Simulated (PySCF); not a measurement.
Gas-phase reaction: 4 GaF3 + O2 → 2 Ga2O + 6 F2

Computed with PySCF and rigid-rotor harmonic-oscillator thermochemistry at 1 bar. † marks an energy on the PBE0/def2-TZVP geometry and frequencies; other levels use their own. MP2 freezes the core. 6-31G* has spherical d functions here. Open shells (unrestricted): O2 (multiplicity 3); the rest are closed-shell singlets. Ga: all electrons, no relativistic terms. MP2 isn't extrapolated to the basis-set limit; its ΔH°(298 K) is 3630.8 kJ in def2-SVP and 3620.4 kJ in def2-TZVPP. The harmonic model lacks anharmonicity and excited electronic states, which grow with temperature; levels with a mode under 35 cm⁻¹ are left out. Soft modes under 120 cm⁻¹ make the harmonic entropy rough for Ga2O.

ΔH° and ΔS° at 298 K: BLYP/def2-TZVP† 3079 kJ, 411 J/K; HF/6-31G* 3671 kJ, 429 J/K; HF/def2-TZVP† 3763 kJ, 411 J/K; M06-2X/def2-TZVP† 3525 kJ, 411 J/K; MP2/def2-SVP† 3631 kJ, 411 J/K; PBE/def2-TZVP† 3153 kJ, 411 J/K.

Problem. With the heat capacities included, give log10 K (1 bar) at 600, 1000, 1200, 1400, 1800 K from BLYP/def2-TZVP†, HF/6-31G*, HF/def2-TZVP†, M06-2X/def2-TZVP†, MP2/def2-SVP†, PBE/def2-TZVP†.

Solution. 
| T (K) | BLYP/def2-TZVP† | HF/6-31G* | HF/def2-TZVP† | M06-2X/def2-TZVP† | MP2/def2-SVP† | PBE/def2-TZVP† |
|---|---|---|---|---|---|---|
| 600 | -246.7 | -297.3 | -306.2 | -285.6 | -294.7 | -253.2 |
| 1000 | -139.7 | -169.7 | -175.5 | -163.1 | -168.6 | -143.6 |
| 1200 | -113.1 | -137.8 | -142.8 | -132.5 | -137.1 | -116.3 |
| 1400 | -94.0 | -115.1 | -119.5 | -110.7 | -114.6 | -96.8 |
| 1800 | -68.7 | -84.9 | -88.5 | -81.6 | -84.7 | -70.8 |
